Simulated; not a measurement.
# Offsets and T(E) for GaAs/InP

Wanted: offsets, T(E) and decay with thickness for GaAs/InP. The lead is GaAs zinc blende(001) and the layer set into it InP zinc blende(001), on a common net of side 4.066 Å (+0.0 % and -3.5 % against typed lattice constants near PBE's). Layer spacings come from each crystal relaxed along the normal on that net, and the joins take bond lengths estimated from both crystals. The first steps treat the bulk crystals alone. r2SCAN has lattice constants of its own, so the true strain differs.

Method: r2SCAN DFT, plane waves, PAW files, in the first sound run; inputs show where later runs differ.

### 1. Set-up

The structure is cubic, space group F-43m (No. 216). The conventional cell has a = 5.750 Å, b = 5.750 Å, c = 5.750 Å, α = 90.00°, β = 90.00°, γ = 90.00°. Ga has 4 As at 2.49 Å nearest. Nearest to As lie 4 Ga at 2.49 Å. Farther neighbours are not listed.

### 2. Relaxing along the normal, strain 0, crystal GaAs zinc blende(001)

The crystal is held to the common net and relaxed along the normal.

Input file input.yaml:

```yaml
crystal:
  lattice:
    - [4.0658639918, 0.0, 0.0]
    - [0.0, 4.0658639918, 0.0]
    - [0.0, 0.0, 5.75]
  atoms:
    - { symbol: Ga, position: [0.0, 0.0, 0.0] }
    - { symbol: As, position: [0.5, 0.0, 0.25] }
    - { symbol: Ga, position: [0.5, 0.5, 0.5] }
    - { symbol: As, position: [0.0, 0.5, 0.75] }
kpoints:
  mp_grid: { grid: [6, 6, 4] }
scf:
  occupations: { method: fixed }
  max_iter: 120
hamiltonian:
  xc: r2scan
output: {}
relax:
  f_tol: 0.01
  max_steps: 40
  cell: { fix: [a, b, angles] }
```

Launch:

```sh
$ dft run input.yaml --threads 8 --pin off --max-ram 20480MiB --backend cpu --events-out ev --progress --plain --runs-dir out
```

Numbers of over 12 decimals in the logs are rounded to 6 here.

Output:

```text
Engine: dft, x86_64-unknown-linux-gnu
Pseudopotentials: kind: paw
Pseudopotential: Ga, paw, valence charge 13, recommended cutoff 500 eV (meta_gga), Ga.paw
Pseudopotential: As, paw, valence charge 15, recommended cutoff 500 eV (meta_gga), As.paw
Functional definition: r2SCAN
  parameter k0 = 0.174
  parameter k1 = 0.065
  parameter a1 = 4.9479
  exchange = r2scan_x(k0 = k0, k1 = k1, a1 = a1)
  correlation = r2scan_c
Crystal: 4 atoms, lattice volume = 95.055 Å³
Basis set: ecut = 500 eV, 2429 PW (Γ), exchange–correlation on 120×120×180 points (64 copies of the dense FFT grid, shifted against one another)
Bands: 34, of which v1, the nominal top of the filled ones, is band 28 counted from 1 (27 counted from 0)
Symmetry: 16 space group operations
Space group: F-43m (ITA 216), of the structure as read, at distance tolerance 4.6e-5 Å
k-points: 30 of 144 (time reversal used)
Non-local potential: Ga, projectors of the file, l = 0: 2, l = 1: 2, l = 2: 3, l = 3: 1
Non-local potential: As, projectors of the file, l = 0: 2, l = 1: 2, l = 2: 3, l = 3: 1
PAW form: soft (Blöchl's): semilocal exchange-correlation on the pseudo side does not see the compensation charge
PAW frozen core: Ga, regenerated for the run's functional (the file was generated under x = pbe(κ = 0.804, μ = 0.219515), c = pbe(β = 0.066725))
PAW frozen core: As, regenerated for the run's functional (the file was generated under x = pbe(κ = 0.804, μ = 0.219515), c = pbe(β = 0.066725))
PAW one-centre angular grid: Ga, 590 points (default); XC on 160 Gauss nodes
PAW one-centre angular grid: As, 590 points (default); XC on 160 Gauss nodes
Initial density: superposition of atomic densities (neutral atoms: chi_scale 0, normalization atom), corrected by the library's trained network
Initial wavefunctions: pseudopotential atomic-orbital guess
Functional: x = r2scan, c = r2scan; τ floored in thin density (d = 2e-4 eV/Å³)
SCF iter   1: F=—  HF=-17311.449382 eV  |F-HF|=—  |Δ(HF+E_count)|=         —  Δρ=7.95e-3  dr2=2.22e-2  dr2_τ=7.29e-3  ethr=1.77e-3  ⟨swp⟩=4.2  Hψ=3380  notcnv=0  defer=95
preconditioner: auto → Resta (q_TF=auto, 2.498 Å⁻¹)  ε∞=3.2  [insulator: Δε(μ)=0.553 eV  Ē_g=15.269 eV  n_scr=28 (ndim 8)  ℏωp=22.9 eV  f_vac=0.104  ε∞_Penn≈3.2]
SCF iter   2: F=—  HF=-17311.462911 eV  |F-HF|=—  |Δ(HF+E_count)|=   1.35e-2  Δρ=2.04e-3  dr2=2.71e-3  dr2_τ=7.42e-5  ethr=3.97e-5  ⟨swp⟩=2.7  Hψ=2202  notcnv=0  defer=117
SCF iter   3: F=—  HF=-17311.462649 eV  |F-HF|=—  |Δ(HF+E_count)|=   2.62e-4  Δρ=1.77e-3  dr2=1.42e-3  dr2_τ=7.59e-6  ethr=4.84e-6  ⟨swp⟩=2.0  Hψ=1566  notcnv=0  defer=90
automatic band count: iteration 3 solves 33 bands in place of 34: the levels show a gap, and the empty bands left out lie too high to hold charge; the band table lists the bands solved (type scf.n_extra_bands for more)
SCF iter   4: F=—  HF=-17311.462889 eV  |F-HF|=—  |Δ(HF+E_count)|=   2.40e-4  Δρ=3.18e-4  dr2=8.83e-5  dr2_τ=1.33e-6  ethr=2.53e-6  ⟨swp⟩=3.0  Hψ=1866  notcnv=0  defer=90
SCF iter   5: F=—  HF=-17311.462858 eV  |F-HF|=—  |Δ(HF+E_count)|=   3.09e-5  Δρ=1.01e-4  dr2=1.06e-5  dr2_τ=1.83e-7  ethr=1.58e-7  ⟨swp⟩=2.0  Hψ=1806  notcnv=0  defer=26
SCF iter   6: F=—  HF=-17311.462865 eV  |F-HF|=—  |Δ(HF+E_count)|=   6.63e-6  Δρ=3.52e-5  dr2=2.25e-6  dr2_τ=2.34e-8  ethr=1.90e-8  ⟨swp⟩=2.0  Hψ=1441  notcnv=0  defer=30
SCF iter   7: F=—  HF=-17311.462866 eV  |F-HF|=—  |Δ(HF+E_count)|=   5.76e-7  Δρ=9.53e-6  dr2=1.54e-7  dr2_τ=9.37e-10  ethr=4.02e-9  ⟨swp⟩=2.0  Hψ=1206  notcnv=0  defer=35
SCF iter   8: F=-17311.462866 eV  HF=-17311.462866 eV  |F-HF|=1.96e-10  |Δ(HF+E_count)|=   4.78e-9  Δρ=1.22e-6  dr2=2.36e-9  dr2_τ=1.60e-11  ethr=1.79e-10  ⟨swp⟩=4.0  Hψ=3586  notcnv=0
SCF 1 converged in 8 iterations: F = -17311.462866 eV  dr2 = 2.36e-9
  greatest PAW one-centre occupation: 0.999 electrons in one spin orbital (limit 2), on the As atom at site 3 (counted from 0), in its partial waves of l = 2
relax step   1: F+E_penalty+E_count = -17311.46286561 eV  Δ(F+E_penalty+E_count) = +0.000e0 eV  max|allowed force component| = 3.469e-17 eV/Å  Δτ_max = 0.0000 Å  P = -2.883 GPa  Ω = 95.055 Å³  fix = [a, b, alpha, beta, gamma]  reactions: a -2.827, b -2.827 GPa  (8 SCF iters, dr2 threshold 1.00e-7 eV, accepted)
Crystal: 4 atoms, lattice volume = 92.306 Å³
Basis set: ecut = 500 eV, 2373 PW (Γ), exchange–correlation on 120×120×180 points (64 copies of the dense FFT grid, shifted against one another)
Initial density: handed on by an earlier stage of this run
Initial wavefunctions: those handed on with the density
iter 1 solved again at ethr=3.56e-6 eV; its pass at ethr=3.10e-3 eV (dr2=1.99e-3 eV) is discarded
SCF iter   1: F=—  HF=-17311.469900 eV  |F-HF|=—  |Δ(HF+E_count)|=         —  Δρ=1.45e-3  dr2=2.00e-3  dr2_τ=4.43e-3  ethr=3.56e-6  ⟨swp⟩=1.6  Hψ=4951  notcnv=0  defer=57
automatic band count: iteration 1 solves 32 bands in place of 34: the levels show a gap, and the empty bands left out lie too high to hold charge; the band table lists the bands solved (type scf.n_extra_bands for more)
preconditioner: auto → Resta (q_TF=auto, 2.510 Å⁻¹)  ε∞=3.6  [insulator: Δε(μ)=0.693 eV  Ē_g=14.450 eV  n_scr=28 (ndim 8)  ℏωp=23.2 eV  f_vac=0.082  ε∞_Penn≈3.6]
SCF iter   2: F=—  HF=-17311.488328 eV  |F-HF|=—  |Δ(HF+E_count)|=   1.84e-2  Δρ=1.12e-3  dr2=1.30e-3  dr2_τ=7.79e-6  ethr=3.56e-6  ⟨swp⟩=3.0  Hψ=1636  notcnv=0  defer=60
SCF iter   3: F=—  HF=-17311.488500 eV  |F-HF|=—  |Δ(HF+E_count)|=   1.72e-4  Δρ=5.23e-4  dr2=2.92e-4  dr2_τ=2.26e-6  ethr=2.32e-6  ⟨swp⟩=2.0  Hψ=1225  notcnv=0  defer=60
SCF iter   4: F=—  HF=-17311.488604 eV  |F-HF|=—  |Δ(HF+E_count)|=   1.05e-4  Δρ=2.58e-4  dr2=2.72e-5  dr2_τ=4.96e-7  ethr=5.22e-7  ⟨swp⟩=2.0  Hψ=1860  notcnv=0  defer=60
SCF iter   5: F=—  HF=-17311.488582 eV  |F-HF|=—  |Δ(HF+E_count)|=   2.19e-5  Δρ=1.10e-4  dr2=1.08e-5  dr2_τ=8.26e-8  ethr=4.85e-8  ⟨swp⟩=2.0  Hψ=1710  notcnv=0  defer=57
SCF iter   6: F=-17311.488583 eV  HF=-17311.488583 eV  |F-HF|=1.08e-7  |Δ(HF+E_count)|=   4.50e-7  Δρ=1.76e-5  dr2=3.47e-7  dr2_τ=2.75e-9  ethr=7.14e-10  ⟨swp⟩=3.4  Hψ=3984  notcnv=0
SCF 2 converged in 6 iterations: F = -17311.488583 eV  dr2 = 3.47e-7
relax step   2: F+E_penalty+E_count = -17311.48858280 eV  Δ(F+E_penalty+E_count) = -2.572e-2 eV  max|allowed force component| = 1.056e-16 eV/Å  Δτ_max = 0.0000 Å  P = -1.030 GPa  Ω = 92.306 Å³  energy of the carried Pulay correction = +6.502e-4 eV  fix = [a, b, alpha, beta, gamma]  reactions: a -1.599, b -1.599 GPa  (6 SCF iters, dr2 threshold 4.00e-7 eV, accepted)
Crystal: 4 atoms, lattice volume = 92.401 Å³
Basis set: ecut = 500 eV, 2397 PW (Γ), exchange–correlation on 120×120×180 points (64 copies of the dense FFT grid, shifted against one another)
iter 1 solved again at ethr=5.44e-9 eV; its pass at ethr=3.10e-3 eV (dr2=3.05e-6 eV) is discarded
SCF iter   1: F=—  HF=-17311.488562 eV  |F-HF|=—  |Δ(HF+E_count)|=         —  Δρ=5.53e-5  dr2=2.46e-6  dr2_τ=5.70e-6  ethr=5.44e-9  ⟨swp⟩=3.1  Hψ=4368  notcnv=0  defer=9
automatic band count: iteration 1 solves 32 bands in place of 34: the levels show a gap, and the empty bands left out lie too high to hold charge; the band table lists the bands solved (type scf.n_extra_bands for more)
preconditioner: auto → Resta (q_TF=auto, 2.510 Å⁻¹)  ε∞=3.6  [insulator: Δε(μ)=0.725 eV  Ē_g=14.433 eV  n_scr=28 (ndim 8)  ℏωp=23.2 eV  f_vac=0.089  ε∞_Penn≈3.6]
SCF iter   2: F=—  HF=-17311.488591 eV  |F-HF|=—  |Δ(HF+E_count)|=   2.87e-5  Δρ=4.77e-5  dr2=2.12e-6  dr2_τ=1.04e-8  ethr=4.39e-9  ⟨swp⟩=2.3  Hψ=1516  notcnv=0  defer=16
SCF iter   3: F=—  HF=-17311.488591 eV  |F-HF|=—  |Δ(HF+E_count)|=   3.04e-7  Δρ=2.15e-5  dr2=4.31e-7  dr2_τ=3.55e-9  ethr=3.79e-9  ⟨swp⟩=2.0  Hψ=1147  notcnv=0  defer=19
SCF iter   4: F=—  HF=-17311.488591 eV  |F-HF|=—  |Δ(HF+E_count)|=   1.79e-7  Δρ=7.94e-6  dr2=4.68e-8  dr2_τ=4.84e-10  ethr=7.69e-10  ⟨swp⟩=2.0  Hψ=1799  notcnv=0  defer=19
SCF iter   5: F=-17311.488591 eV  HF=-17311.488591 eV  |F-HF|=2.49e-9  |Δ(HF+E_count)|=   3.62e-8  Δρ=4.01e-6  dr2=1.34e-8  dr2_τ=1.26e-10  ethr=5.20e-11  ⟨swp⟩=5.0  Hψ=4043  notcnv=0
SCF 3 converged in 5 iterations: F = -17311.488591 eV  dr2 = 1.34e-8
relax step   3: F+E_penalty+E_count = -17311.48859126 eV  Δ(F+E_penalty+E_count) = -8.460e-6 eV  max|allowed force component| = 1.034e-16 eV/Å  Δτ_max = 0.0000 Å  P = -1.099 GPa  Ω = 92.401 Å³  energy of the carried Pulay correction = +6.272e-4 eV  fix = [a, b, alpha, beta, gamma]  reactions: a -1.647, b -1.647 GPa  (5 SCF iters, dr2 threshold 2.91e-8 eV, accepted)
Initial wavefunctions: pseudopotential atomic-orbital guess (no wavefunctions were taken with the density)
iter 1 solved again at ethr=1.70e-7 eV; its pass at ethr=3.10e-3 eV (dr2=9.49e-5 eV) is discarded
SCF iter   1: F=—  HF=-17311.488045 eV  |F-HF|=—  |Δ(HF+E_count)|=         —  Δρ=3.43e-5  dr2=3.59e-7  dr2_τ=3.80e-7  ethr=1.70e-7  ⟨swp⟩=2.0  Hψ=5545  notcnv=0  defer=119
preconditioner: auto → Resta (q_TF=auto, 2.510 Å⁻¹)  ε∞=3.3  [insulator: Δε(μ)=0.724 eV  Ē_g=15.270 eV  n_scr=28 (ndim 8)  ℏωp=23.2 eV  f_vac=0.088  ε∞_Penn≈3.3]
SCF iter   2: F=—  HF=-17311.488046 eV  |F-HF|=—  |Δ(HF+E_count)|=   6.08e-7  Δρ=2.31e-5  dr2=2.26e-7  dr2_τ=8.97e-9  ethr=6.41e-10  ⟨swp⟩=2.0  Hψ=1492  notcnv=0  defer=66
SCF iter   3: F=—  HF=-17311.488046 eV  |F-HF|=—  |Δ(HF+E_count)|=   7.40e-8  Δρ=3.25e-6  dr2=4.18e-9  dr2_τ=7.45e-10  ethr=4.03e-10  ⟨swp⟩=2.0  Hψ=1504  notcnv=0  defer=66
SCF iter   4: F=—  HF=-17311.488046 eV  |F-HF|=—  |Δ(HF+E_count)|=   1.37e-8  Δρ=1.47e-6  dr2=1.19e-9  dr2_τ=1.16e-11  ethr=7.47e-12  ⟨swp⟩=2.0  Hψ=1512  notcnv=0  defer=66
SCF iter   5: F=—  HF=-17311.488046 eV  |F-HF|=—  |Δ(HF+E_count)|=  2.15e-10  Δρ=3.77e-7  dr2=4.02e-11  dr2_τ=2.96e-12  ethr=2.13e-12  ⟨swp⟩=2.1  Hψ=1554  notcnv=0  defer=66
SCF iter   6: F=-17311.488046 eV  HF=-17311.488046 eV  |F-HF|=3.64e-12  |Δ(HF+E_count)|=  1.35e-10  Δρ=2.26e-7  dr2=2.10e-11  dr2_τ=4.19e-13  ethr=1.00e-12  ⟨swp⟩=4.0  Hψ=3530  notcnv=0
SCF 4 converged in 6 iterations: F = -17311.488046 eV  dr2 = 2.10e-11
relax step   4: F+E_penalty+E_count = -17311.48804594 eV  Δ(F+E_penalty+E_count) = +5.453e-4 eV  max|allowed force component| = 1.056e-16 eV/Å  Δτ_max = 0.0000 Å  P = -1.104 GPa  Ω = 92.401 Å³  fix = [a, b, alpha, beta, gamma]  reactions: a -1.650, b -1.650 GPa  stress off target by 1.29e-2 GPa on what of the cell is left free  SCF on the basis re-selected at this cell (its energy is not comparable with the rows above)  (6 SCF iters)
basis re-selected at this cell: Δ(F+E_penalty+E_count) = +5.453e-4 eV, ΔP = -0.005 GPa vs the last step (what re-selecting the basis moved, of the pressure what is left beyond the Pulay correction that the steps carried, after the strain that the cell walked since its last selection, with what the two solves' SCF thresholds leave and, on support functions, any second-order correction that the steps lacked; it is no m [...]
SCF converged after 6 iterations
Free energy (F): -17311.488046 eV
Harris-Foulkes:  -17311.488046 eV  (|F-HF|=3.64e-12)
Internal energy: -17311.488046 eV  (E = F + TS)
E sigma→0 (E₀):  -17311.488046 eV
Fermi energy:    7.743158 eV
--- Per-component energies (eV) ---
  E_band       = -676.643672
  E_kinetic    = 435.967348
  E_local      = -7902.103760  (includes V_loc(G=0)·N_el)
  E_nonlocal   = -485.697352
  E_hartree    = 3979.441558
  E_xc         = -272.575520
  E_vxc        = -286.939069  (∫ρ·V_xc dr)
  E_paw        = -7704.268625  (= ΣΔE_a)
  E_vpaw       = -411.758561  (= ΣTr[D̂ρ^β])
  E_aug_tail   = -0.000091  (compensation charges beyond the density's cutoff)
  E_vtau       = 15.004843  (kinetic-family band-sum trace: ∫τ·v_τ [+ j·A + Jᵃ·Aᵃ] dr)
  E_ewald      = -5358.030650
  E_core_change = -4.220955  (= ΣΔE_core)
  E_smearing   = -0.000000  (= −TS)
  E_closure    = -0.000000  (closes the sum)
  Σ components = -17311.488046   (vs F -17311.488046, Δ=0.00e0)
--- Forces (eV/Å), atoms counted from 1 ---
  atom   1  Ga    -0.00000000     0.00000000     0.00000000
  atom   2  As     0.00000000    -0.00000000     0.00000000
  atom   3  Ga    -0.00000000     0.00000000     0.00000000
  atom   4  As     0.00000000    -0.00000000     0.00000000
  max |Σ_I F_I| component: 3.55e-16 eV/Å
--- Stress (GPa, compression-positive) ---
       -1.650174       0.000000       0.000000
        0.000000      -1.650174       0.000000
        0.000000       0.000000      -0.012881
  P = ⅓ Tr σ = -1.1044 GPa (-11.044 kbar)
--- Relaxed structure (3 steps of the walk, 3 accepted, 1 SCFs on fresh bases) ---
  F+E_penalty+E_count = -17311.48804594 eV   max|allowed force component| = 1.056e-16 eV/Å   (the final SCF, on the basis selected at the relaxed cell)
  cell:  # Å, volume = 92.4013 Å³
    - [4.0658639918, 0.0, 0]
    - [0.0, 4.0658639918, 0]
    - [0, 0, 5.589492]
  atoms:
    - { symbol: Ga, position: [0, 0, 0.0] }
    - { symbol: As, position: [0.5, 0, 0.25] }
    - { symbol: Ga, position: [0.5, 0.5, 0.5] }
    - { symbol: As, position: [0, 0.5, 0.75] }
```

The job ended after 13 s (8 threads of Intel Xeon at 2.70GHz, shared host; peak memory 0.68 GiB).

Step by step:

| step | energy less that of the first step (eV) | largest force component (eV/Å) | pressure (GPa) | volume (Å³) |
| --- | --- | --- | --- | --- |
| 1 | 0.0000 | 0.0000 | -2.88 | 95.05 |
| 2 | -0.0257 | 0.0000 | -1.03 | 92.31 |
| 3 | -0.0257 | 0.0000 | -1.10 | 92.40 |
| 4* | -0.0252 | 0.0000 | -1.10 | 92.40 |

Relaxation steps marked * repeat the geometry before them on a plane-wave basis chosen anew for their cell, so energy and pressure can jump there.

The run keeps the 16 symmetry operations that it works with, so distortions that break them were not tested.

| cell as run | before | after | change |
| --- | --- | --- | --- |
| a (Å) | 4.066 | 4.066 | -0.0 % |
| b (Å) | 4.066 | 4.066 | -0.0 % |
| c (Å) | 5.750 | 5.589 | -2.8 % |
| volume (Å³/atom) | 23.76 | 23.10 | -2.8 % |

Final coordinates:

```xyz
4
Lattice="4.0659 0.0000 0.0000 0.0000 4.0659 0.0000 0.0000 0.0000 5.5895" Properties=species:S:1:pos:R:3 pbc="T T T"
Ga    0.0000    0.0000    0.0000
As    2.0329    0.0000    1.3974
Ga    2.0329    2.0329    2.7947
As    0.0000    2.0329    4.1921
```

This step gave:

| Property | Result |
| --- | --- |
| free energy | -17311.4880 eV |
| Fermi energy | 7.743 eV |
| pressure | -1.104 GPa |

The cell shrank by 2.8 % in volume.

### 3. The bulk crystal and its band edges, strain 0, crystal GaAs zinc blende(001)

The band edges of this cell are searched, off the mesh as well.

Changes to input.yaml since step 2:

```diff
@@ -4,3 +4,3 @@
     - [0.0, 4.0658639918, 0.0]
-    - [0.0, 0.0, 5.75]
+    - [0.0, 0.0, 5.5894917965]
   atoms:
@@ -12,2 +12,3 @@
   mp_grid: { grid: [6, 6, 4] }
+  band_path: { path: [VBM, CBM], npoints: 24 }
 scf:
@@ -17,6 +18,7 @@
   xc: r2scan
-output: {}
-relax:
-  f_tol: 0.01
-  max_steps: 40
-  cell: { fix: [a, b, angles] }
+output:
+  eigenvalues: true
+checkpoint:
+  write: GaAs.run
+  compress: false
+  write_wavefunctions: false
```

Output:

```text
[...]
Crystal: 4 atoms, lattice volume = 92.401 Å³
Basis set: ecut = 500 eV, 2397 PW (Γ), exchange–correlation on 120×120×180 points (64 copies of the dense FFT grid, shifted against one another)
Bands: 34, of which v1, the nominal top of the filled ones, is band 28 counted from 1 (27 counted from 0)
Symmetry: 16 space group operations
[...]
k-points: 30 of 144 (time reversal used)
[...]
SCF iter   1: F=—  HF=-17311.471888 eV  |F-HF|=—  |Δ(HF+E_count)|=         —  Δρ=8.02e-3  dr2=2.21e-2  dr2_τ=8.11e-3  ethr=1.77e-3  ⟨swp⟩=4.5  Hψ=3405  notcnv=0  defer=108
[...]
SCF iter   8: F=-17311.488046 eV  HF=-17311.488046 eV  |F-HF|=3.38e-10  |Δ(HF+E_count)|=   9.04e-9  Δρ=1.15e-6  dr2=2.04e-9  dr2_τ=1.42e-11  ethr=1.79e-10  ⟨swp⟩=8.6  Hψ=3680  notcnv=0
SCF 1 converged in 8 iterations: F = -17311.488046 eV  dr2 = 2.04e-9
[...]
NSCF: frozen V_eff on 40 k-points
[...]
SCF converged after 8 iterations
Free energy (F): -17311.488046 eV
[...]
Internal energy: -17311.488046 eV  (E = F + TS)
E sigma→0 (E₀):  -17311.488046 eV
Fermi energy:    7.743140 eV
[...]
--- Band table (eV; the first three rows and the last of 30) ---
  k-point 0: bands = [... 24 lower, 4.8165, 7.5838, 7.5838, 7.7431, 8.4675, 9.3223, 9.4179, 11.6299, ... 2 higher]
  k-point 1: bands = [... 24 lower, 5.0860, 5.7789, 6.9195, 6.9195, 9.2427, 10.1882, 10.2135, 11.0413, ... 2 higher]
  k-point 2: bands = [... 24 lower, 5.8509, 5.8509, 5.8509, 5.8509, 9.7642, 9.7642, 11.2658, 11.2658, ... 2 higher]
  k-point 29: bands = [... 24 lower, 4.1073, 4.1073, 4.3059, 4.3059, 12.7698, 12.7698, 12.8741, 12.8741, ... 2 higher]
```

Wall time 11 s (8 threads); peak memory 0.67 GiB; 72 s of CPU time.

Numbers from this step:

```yaml
gap_on_the_k_mesh: 0.7244 eV
gap_on_path: 0.7244 eV, by band count; negative where bands overlap
edge_places_on_path: 0, 0 1/A along the path
```

Levels at VBM (eV): -6.87, -2.93, -2.93, -0.16, -0.16, 0.00, 0.72, 1.58, 1.67, 3.89, 3.97, 3.97.

The searched edges give 0.724 eV, as on the mesh.

[end of part 1 of 5]

[Logs are printed without paths, hosts, clocks, repeated set-up lines and the standing remarks that a program may print on its own settings, such as how far it seeks lower states.]

[Hosts, paths, dates, database ids (printed as entryN), source tags and the programs' standing remarks are cut or masked in the printed files.]
